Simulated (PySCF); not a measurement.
Gas-phase reaction: 2 AlF2 + 5 AlHCl2 → 2 AlH2Cl + 4 AlCl2F + AlH

Computed with PySCF and rigid-rotor harmonic-oscillator thermochemistry at 1 bar. † marks an energy on the PBE0/def2-TZVP geometry and frequencies; other levels use their own. CCSD(T) freezes the core. 6-31G* has spherical d functions here. Open shells (unrestricted): AlF2 (multiplicity 2); the rest are closed-shell singlets. B3LYP is the form with VWN-RPA correlation. AlHCl2, AlH2Cl: computed as isolated molecules; such fragments, hydroxides, amides, oligomers or adducts are transient or little studied in the gas. CCSD(T) isn't extrapolated to the basis-set limit; its ΔH°(298 K) is -119.8 kJ in def2-SVP and -108.3 kJ in def2-TZVPP. The harmonic model lacks anharmonicity and excited electronic states, which grow with temperature; levels with a mode under 35 cm⁻¹ are left out.

ΔH° and ΔS° at 298 K: B3LYP/6-31G* -109 kJ, -37 J/K; B3LYP/def2-TZVP† -85 kJ, -37 J/K; CCSD(T)/def2-SVP† -120 kJ, -37 J/K.

Task: With the heat capacities included, give log10 K (1 bar) at 500, 600, 1000, 1200, 2000 K from B3LYP/6-31G*, B3LYP/def2-TZVP†, CCSD(T)/def2-SVP†.

Result: 
```tsv
T (K)	B3LYP/6-31G*	B3LYP/def2-TZVP†	CCSD(T)/def2-SVP†
500	9.5	7.1	10.7
600	7.6	5.6	8.6
1000	4.0	2.7	4.5
1200	3.0	2.0	3.5
2000	1.3	0.7	1.6
```
